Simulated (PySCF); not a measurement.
Gas-phase reaction: 5 GaCl2 + 2 CH3CCl3 ⇌ 5 GaCl3 + CH2Cl + C3H4 (propyne)

Method: PySCF energies plus ideal-gas RRHO corrections (1 bar). † marks an energy on the PBE0/def2-TZVP geometry and frequencies; other levels use their own. CCSD(T) freezes the core. 6-31G* has spherical d functions here. Open shells (unrestricted): GaCl2 (multiplicity 2), CH2Cl (multiplicity 2); the rest are closed-shell singlets. B3LYP is the form with VWN-RPA correlation. Ga: all electrons, no relativistic terms. GaCl2, CH2Cl: computed as isolated molecules; such fragments, hydroxides, amides, oligomers or adducts are transient or little studied in the gas. CCSD(T) isn't extrapolated to the basis-set limit; its ΔH°(298 K) is -925.0 kJ in def2-SVP and -905.2 kJ in def2-TZVPP. The harmonic model lacks anharmonicity and excited electronic states, which grow with temperature; levels with a mode under 35 cm⁻¹ are left out. Internal rotation in CH3CCl3 is treated as a harmonic vibration of one conformer, which makes the entropy rough. Soft modes under 120 cm⁻¹ make the harmonic entropy rough for GaCl2. Warning, point group unlike the PBE0 one: CH2Cl (B3LYP/6-31G*).

ΔH° and ΔS° at 298 K: B3LYP/6-31G* -733 kJ, -22 J/K; CCSD(T)/def2-SVP† -925 kJ, -29 J/K; CCSD(T)/def2-TZVPP† -905 kJ, -29 J/K; HF/def2-TZVP† -901 kJ, -29 J/K; M06-2X/def2-TZVP† -855 kJ, -29 J/K.

With the heat capacities included, give log10 K (1 bar) at 500, 600, 1000, 1800, 2000 K from B3LYP/6-31G*, CCSD(T)/def2-SVP†, CCSD(T)/def2-TZVPP†, HF/def2-TZVP†, M06-2X/def2-TZVP†.


```json
[
 {"T (K)": "500", "B3LYP/6-31G*": "75.6", "CCSD(T)/def2-SVP†": "95.2", "CCSD(T)/def2-TZVPP†": "93.2", "HF/def2-TZVP†": "92.7", "M06-2X/def2-TZVP†": "88.0"},
 {"T (K)": "600", "B3LYP/6-31G*": "62.9", "CCSD(T)/def2-SVP†": "79.2", "CCSD(T)/def2-TZVPP†": "77.5", "HF/def2-TZVP†": "77.1", "M06-2X/def2-TZVP†": "73.2"},
 {"T (K)": "1000", "B3LYP/6-31G*": "37.7", "CCSD(T)/def2-SVP†": "47.3", "CCSD(T)/def2-TZVPP†": "46.2", "HF/def2-TZVP†": "46.0", "M06-2X/def2-TZVP†": "43.6"},
 {"T (K)": "1800", "B3LYP/6-31G*": "20.9", "CCSD(T)/def2-SVP†": "26.0", "CCSD(T)/def2-TZVPP†": "25.4", "HF/def2-TZVP†": "25.3", "M06-2X/def2-TZVP†": "24.0"},
 {"T (K)": "2000", "B3LYP/6-31G*": "18.8", "CCSD(T)/def2-SVP†": "23.4", "CCSD(T)/def2-TZVPP†": "22.8", "HF/def2-TZVP†": "22.7", "M06-2X/def2-TZVP†": "21.5"}
]
```
